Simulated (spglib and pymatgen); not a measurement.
**Na2Gd2Ti3O10 in I4/mmm**

```cif
data_Gd4Na4O20Ti6
_chemical_formula_sum 'Na4 Gd4 Ti6 O20'
_space_group_name_H-M_alt 'I4/mmm'
_space_group_IT_number 139
_space_group_name_Hall '-I 4 2'
_cell_length_a 3.83157
_cell_length_b 3.83157
_cell_length_c 28.61500
_cell_angle_alpha 90.000
_cell_angle_beta 90.000
_cell_angle_gamma 90.000
loop_
_atom_site_label
_atom_site_type_symbol
_atom_site_symmetry_multiplicity
_atom_site_Wyckoff_symbol
_atom_site_fract_x
_atom_site_fract_y
_atom_site_fract_z
_atom_site_occupancy
Na1 Na 4 e 0.00000 0.00000 0.28790 1
Gd1 Gd 4 e 0.00000 0.00000 0.42420 1
Ti1 Ti 4 e 0.00000 0.00000 0.14600 1
Ti2 Ti 2 a 0.00000 0.00000 0.00000 1
O1 O 8 g 0.00000 0.50000 0.13070 1
O2 O 4 e 0.00000 0.00000 0.20770 1
O3 O 4 c 0.00000 0.50000 0.00000 1
O4 O 4 e 0.00000 0.00000 0.06760 1
```

Q: What layers does a cut along (100) meet, and what is the surface unit cell?

A: Surface mesh 3.832 Å × 28.615 Å, angle 90.0°, area 109.64 Å². The stacking repeats (up to a lateral shift) every 1.916 Å. Layers (atoms within 0.1 Å grouped), per mesh:

```csv
layer,height (Å),atoms,formal charge,gap to next (Å)
1,0.00,Gd2 Na2 O10 Ti3,0,1.92
```

With formal charges Na +1, Gd +3, Ti +4, O -2: every layer is neutral, Tasker type I (non-polar).

The structure is the DFT-relaxed one (GGA, GGA+U or r2SCAN) of Materials Project entry mp-20763. (spglib and pymatgen; tolerance 0.01 Å.)
